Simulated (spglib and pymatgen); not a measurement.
Space group P6mm (No. 183); a = 7.409 Å, b = 7.409 Å, c = 3.818 Å, α = 90.00°, β = 90.00°, γ = 120.00°

```tsv
atom	site	symmetry	x	y	z
Tl	1a	6mm	0.0000	0.0000	0.9332
W	3c	2mm	0.5000	0.5000	0.4987
O	3c	2mm	0.5000	0.5000	0.9993
O	6e	.m.	0.2108	0.4217	0.4999
```

### Question
Decompose the zone-centre vibrations into irreducible representations and say which are IR or Raman active.

### Answer
Point group 6mm, 13 atoms in the primitive cell, 39 modes. Γ = 5A1 + A2 + 4B1 + 3B2 + 8E1 + 5E2. Acoustic: A1 + E1. IR active: 4A1 + 7E1. Raman active: 4A1 + 7E1 + 5E2. Silent: A2 + 4B1 + 3B2. (Labels as in phonopy's character tables, standard setting.)

Structure: Materials Project mp-766046, relaxed with DFT. By spglib and pymatgen, symprec 0.01 Å.
